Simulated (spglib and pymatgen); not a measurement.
Simulated powder pattern, Cu Kα1, λ = 1.54056 Å (kinematic, ideal powder, no thermal factors, no anomalous dispersion; the 14 strongest lines at most, above 1 %, up to 2θ = 90°):

```tsv
2θ (°)	I/Imax (%)
33.44	56
34.57	62
35.98	58
36.19	62
36.48	50
36.80	86
37.13	56
37.39	70
37.76	89
38.37	100
38.75	48
39.10	61
39.93	56
40.92	54
```

Pick the candidate that matches the pattern.
A) ZnS, F-43m (No. 216), a = b = c = 5.3874 Å, α = β = γ = 90.00°
B) TaN, P-6m2 (No. 187), a = b = 2.9399 Å, c = 2.8902 Å, α = β = 90.00°, γ = 120.00°
C) Ta6S, P-1 (No. 2), a = 5.2492 Å, b = 7.5525 Å, c = 7.5551 Å, α = 113.90°, β = 109.02°, γ = 98.40°
D) TaS2, R-3m, hexagonal axes (No. 166), a = b = 3.3834 Å, c = 19.0542 Å, α = β = 90.00°, γ = 120.00°

C, Ta6S, P-1 (No. 2), a = 5.2492 Å, b = 7.5525 Å, c = 7.5551 Å, α = 113.90°, β = 109.02°, γ = 98.40°

Other candidates: TaN, DFT-relaxed, Materials Project mp-1459; TaS2, DFT-relaxed, Materials Project mp-555037; ZnS, DFT-relaxed, Materials Project mp-10695.

Coordinates from mp-558552 of the Materials Project (computed, not measured). Worked out with spglib and pymatgen to 0.01 Å.
